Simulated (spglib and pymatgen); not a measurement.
Simulated powder pattern, Cu Kα, λ = 1.54184 Å (kinematic, ideal powder, no thermal factors, no anomalous dispersion; the 14 strongest lines at most, above 1 %, up to 2θ = 90°):

```csv
2θ (°),I/Imax (%)
21.64,25
25.99,67
27.86,33
31.30,84
34.06,23
34.87,18
38.47,36
38.58,14
41.12,100
44.00,24
47.11,21
50.49,13
53.45,17
63.25,23
```

### Question
Pick the candidate that matches the pattern.
(A) Tb2(B2Rh3)3, P6/mmm (No. 191), a = b = 5.5718 Å, c = 8.5262 Å, α = β = 90.00°, γ = 120.00°
(B) Tb3FeB7, Cmcm (No. 63), a = 3.4220 Å, b = 15.7772 Å, c = 9.3372 Å, α = β = γ = 90.00°
(C) TbFeB4, Pbam (No. 55), a = 5.9035 Å, b = 11.4335 Å, c = 3.4288 Å, α = β = γ = 90.00°
(D) Tb(CoB)4, P4₂/nmc, origin choice 1 (No. 137), a = b = 5.0004 Å, c = 6.9782 Å, α = β = γ = 90.00°

### Answer
C, TbFeB4, Pbam (No. 55), a = 5.9035 Å, b = 11.4335 Å, c = 3.4288 Å, α = β = γ = 90.00°

Other candidates: Tb3FeB7, DFT-relaxed, Materials Project mp-972235; Tb2(B2Rh3)3, DFT-relaxed, Materials Project mp-1217714; Tb(CoB)4, DFT-relaxed, Materials Project mp-1106036.

The structure is the DFT-relaxed one (GGA, GGA+U or r2SCAN) of Materials Project entry mp-1208346. Worked out with spglib and pymatgen to 0.01 Å.
